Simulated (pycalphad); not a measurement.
CALPHAD calculation (pycalphad, COST 507 light-alloy database (1999)), 1 atm. These are 1990s assessments: newer ones move some temperatures and phases. Amounts are mole fractions of atoms.

Give the equilibrium state of Al-5.861Zn-2.212Sn (wt.%) at 360 K.

FCC_A1, fraction 0.984, with 3.6 Zn, <0.01 Sn wt.%; HCP_ZN, fraction 0.011, with 99.96 Zn, <0.01 Sn wt.%; BCT_A5, fraction 0.005, with 0.15 Zn, 99.83 Sn wt.%.

Give the equilibrium state of Al-5.861Zn-2.212Sn (wt.%) at 440 K.

FCC_A1, fraction 0.995, with 6.0 Zn, <0.01 Sn wt.%; BCT_A5, fraction 0.005, with 0.19 Zn, 99.71 Sn wt.%.

FCC_A1 is fcc; HCP_ZN is hcp (Zn); BCT_A5 is bct (Sn).
